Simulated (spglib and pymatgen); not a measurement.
PrNdSb$_{2}$ in R-3m

Space group R-3m, hexagonal axes (No. 166); a = b = 4.5482 Å, c = 22.2765 Å, α = β = 90.00°, γ = 120.00°

```tsv
atom	site	symmetry	x	y	z
Pr	3b	-3m	0.0000	0.0000	0.5000
Nd	3a	-3m	0.0000	0.0000	0.0000
Sb	6c	3m	0.0000	0.0000	0.2506
```

**Question.** List all atoms of the conventional cell.

**Answer.** 12 atoms, in fractional coordinates:

```csv
atom,x,y,z
Pr,0.0000,0.0000,0.5000
Pr,0.3333,0.6667,0.1667
Pr,0.6667,0.3333,0.8333
Nd,0.0000,0.0000,0.0000
Nd,0.3333,0.6667,0.6667
Nd,0.6667,0.3333,0.3333
Sb,0.0000,0.0000,0.2506
Sb,0.0000,0.0000,0.7494
Sb,0.3333,0.6667,0.4161
Sb,0.3333,0.6667,0.9173
Sb,0.6667,0.3333,0.0827
Sb,0.6667,0.3333,0.5839
```

The structure is the DFT-relaxed one (GGA, GGA+U or r2SCAN) of Materials Project entry mp-1219713. Worked out with spglib and pymatgen to 0.01 Å.
